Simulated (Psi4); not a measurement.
pentachlorodisilane (HCl₅Si₂), singlet, geometry from GFN2-xTB; HF/STO-3G (Psi4).

The Psi4 input:
```
memory 2 GB

molecule mol {
0 1
Cl    1.890461   -1.956794    0.615310
Si    1.412863   -0.235831   -0.306890
Cl    2.418631    1.271508    0.562936
Si   -0.888800    0.141942   -0.211094
Cl   -1.627867    0.255634    1.668279
Cl   -1.348864    1.874072   -1.154437
Cl   -1.874488   -1.347419   -1.166197
H     1.879260   -0.334562   -1.688356
}

set {
  basis sto-3g
  reference rhf
  df_basis_scf def2-universal-jkfit
}

energy('scf')
print_variables()
```

Output, abridged:

```
   => Loading Basis Set <=

    Name: STO-3G
    Role: ORBITAL
    Keyword: BASIS

         ---------------------------------------------------------
                                   SCF
               by Justin Turney, Rob Parrish, Andy Simmonett
                          and Daniel G. A. Smith
                              RHF Reference
         ---------------------------------------------------------

  ==> Geometry <==

    Molecular point group: c1
    Full point group: C1

    Geometry (in Angstrom), charge = 0, multiplicity = 1:

       Center              X                  Y                   Z               Mass
    ------------   -----------------  -----------------  -----------------  -----------------
         CL           1.900822778743    -1.958640838189     0.605833809971    34.968852682000
         SI           1.423224778743    -0.237677838189    -0.316366190029    27.976926534650
         CL           2.428992778743     1.269661161811     0.553459809971    34.968852682000
         SI          -0.878438221257     0.140095161811    -0.220570190029    27.976926534650
         CL          -1.617505221257     0.253787161811     1.658802809971    34.968852682000
         CL          -1.338502221257     1.872225161811    -1.163913190029    34.968852682000
         CL          -1.864126221257    -1.349265838189    -1.175673190029    34.968852682000
         H            1.889621778743    -0.336408838189    -1.697832190029     1.007825032230

  Running in c1 symmetry.

  Rotational constants: A =      0.02962  B =      0.01831  C =      0.01535 [cm^-1]
  Rotational constants: A =    888.01738  B =    549.00639  C =    460.15006 [MHz]
  Nuclear repulsion =  940.553828188686225

  Charge       = 0
  Multiplicity = 1
  Electrons    = 114
  Nalpha       = 57
  Nbeta        = 57

  ==> Algorithm <==

  SCF Algorithm Type is DF.
  DIIS enabled.
  MOM disabled.
  Fractional occupation disabled.
  Guess Type is SAD.
  Energy threshold   = 1.00e-06
  Density threshold  = 1.00e-06
  Integral threshold = 1.00e-12

  ==> Primary Basis <==

  Basis Set: STO-3G
    Blend: STO-3G
    Number of shells: 36
    Number of basis functions: 64
    Number of Cartesian functions: 64
    Spherical Harmonics?: true
    Max angular momentum: 1

   => Loading Basis Set <=

    Name: DEF2-UNIVERSAL-JKFIT
    Role: JKFIT
    Keyword: DF_BASIS_SCF

  ==> Integral Setup <==

  SCF_SUBTYPE=INCORE selected. In-core MEM_DF algorithm will be used.
  Using in-core AOs.

  ==> MemDFJK: Density-Fitted J/K Matrices <==

    J tasked:                   Yes
    K tasked:                   Yes
    wK tasked:                   No
    Algorithm:                 Core
    Schwarz Cutoff:           1E-12
    Mask sparsity (%):      19.9707
    Fitting Condition:        1E-10

   => Auxiliary Basis Set <=

  Basis Set: DEF2-UNIVERSAL-JKFIT
    Blend: DEF2-UNIVERSAL-JKFIT
    Number of shells: 272
    Number of basis functions: 914
    Number of Cartesian functions: 1105
    Spherical Harmonics?: true
    Max angular momentum: 4

  Minimum eigenvalue in the overlap matrix is 2.9190528627E-01.
  Reciprocal condition number of the overlap matrix is 1.5297770300E-01.
    Using symmetric orthogonalization.

  ==> Pre-Iterations <==

  SCF Guess: Superposition of Atomic Densities via on-the-fly atomic UHF (no occupation information).

   -------------------------
    Irrep   Nso     Nmo
   -------------------------
     A         64      64
   -------------------------
    Total      64      64
   -------------------------

  ==> Iterations <==

                           Total Energy        Delta E     RMS |[F,P]|

   @DF-RHF iter SAD: -2842.72715650531154   -2.84273e+03   0.00000e+00
   @DF-RHF iter   1: -2844.76424137167305   -2.03708e+00   6.86330e-03 ADIIS/DIIS
   @DF-RHF iter   2: -2844.96025632398232   -1.96015e-01   1.77375e-03 ADIIS/DIIS
   @DF-RHF iter   3: -2844.97063337636200   -1.03771e-02   2.21845e-04 ADIIS/DIIS
   @DF-RHF iter   4: -2844.97097843613574   -3.45060e-04   3.22831e-05 DIIS
   @DF-RHF iter   5: -2844.97098560716631   -7.17103e-06   5.63298e-06 DIIS
   @DF-RHF iter   6: -2844.97098581843329   -2.11267e-07   9.23240e-07 DIIS
  Energy and wave function converged.

  ==> Post-Iterations <==

    Orbital Energies [Eh]
    ---------------------

    Doubly Occupied:

       1A   -103.718773     2A   -103.716744     3A   -103.716693
       4A   -103.709684     5A   -103.709669     6A    -68.211862
       7A    -68.170812     8A    -10.407270     9A    -10.405895
      10A    -10.405749    11A    -10.399241    12A    -10.399088
      13A     -7.851130    14A     -7.849730    15A     -7.849539
      16A     -7.845198    17A     -7.845189    18A     -7.843848
      19A     -7.843842    20A     -7.843739    21A     -7.843681
      22A     -7.843096    23A     -7.842893    24A     -7.837231
      25A     -7.837175    26A     -7.837049    27A     -7.837035
      28A     -6.183093    29A     -6.145951    30A     -4.207745
      31A     -4.207696    32A     -4.206859    33A     -4.171513
      34A     -4.170696    35A     -4.169273    36A     -1.119984
      37A     -1.093741    38A     -1.054500    39A     -1.053520
      40A     -1.048585    41A     -0.754192    42A     -0.663221
      43A     -0.559704    44A     -0.541253    45A     -0.537375
      46A     -0.526437    47A     -0.508788    48A     -0.469244
      49A     -0.455417    50A     -0.454902    51A     -0.445217
      52A     -0.433275    53A     -0.433122    54A     -0.432789
      55A     -0.432132    56A     -0.428753    57A     -0.376044

    Virtual:

      58A      0.187593    59A      0.253598    60A      0.259605
      61A      0.308152    62A      0.365521    63A      0.383819
      64A      0.476383

    Final Occupation by Irrep:
              A
    DOCC [    57 ]
    NA   [    57 ]
    NB   [    57 ]

  @DF-RHF Final Energy: -2844.97098581843329

   => Energetics <=

    Nuclear Repulsion Energy =            940.5538281886862251
    One-Electron Energy =               -5819.2358383966839028
    Two-Electron Energy =                2033.7110243895640451
    Total Energy =                      -2844.9709858184332916

Computation Completed

Properties will be evaluated at   0.000000,   0.000000,   0.000000 [a0]

Properties computed using the SCF density matrix

 Multipole Moments:

 ------------------------------------------------------------------------------------
     Multipole            Electronic (a.u.)      Nuclear  (a.u.)        Total (a.u.)
 ------------------------------------------------------------------------------------

 L = 1.  Multiply by 2.5417464519 to convert [e a0] to [Debye]
 Dipole X            :         -1.7812753            2.2321932            0.4509179
 Dipole Y            :          0.3123280           -0.3978451           -0.0855171
 Dipole Z            :          1.2781062           -2.0414157           -0.7633095
 Magnitude           :                                                    0.8906635

 ------------------------------------------------------------------------------------

  Variable Map:
  ----------------------------------------------------------------------------
  "CURRENT ENERGY"           =>   -2844.970985818433
  "CURRENT REFERENCE ENERGY" =>   -2844.970985818433
  "DD SOLVATION ENERGY"      =>       0.000000000000
  "HF KINETIC ENERGY"        =>    2796.554215031727
  "HF POTENTIAL ENERGY"      =>   -5641.525200850160
  "HF TOTAL ENERGY"          =>   -2844.970985818433
  "HF VIRIAL RATIO"          =>       2.017313009891
  "NUCLEAR REPULSION ENERGY" =>     940.553828188686
  "ONE-ELECTRON ENERGY"      =>   -5819.235838396684
  "PCM POLARIZATION ENERGY"  =>       0.000000000000
  "PE ENERGY"                =>       0.000000000000
  "SCF ITERATION ENERGY"     =>   -2844.970985818433
  "SCF ITERATIONS"           =>       6.000000000000
  "SCF TOTAL ENERGY"         =>   -2844.970985818433
  "TWO-ELECTRON ENERGY"      =>    2033.711024389564

  Array Variable Map:
  ----------------------------------------------------------------------------
  "CURRENT DIPOLE"           =>       0.450917874888 ... -0.763309466337 1 by 3
  "SCF DIPOLE"               =>       0.450917874888 ... -0.763309466337 1 by 3
  "SCF TOTAL ENERGIES"       =>   -2842.727156505312 ... -2844.970985818433 1 by 7
```
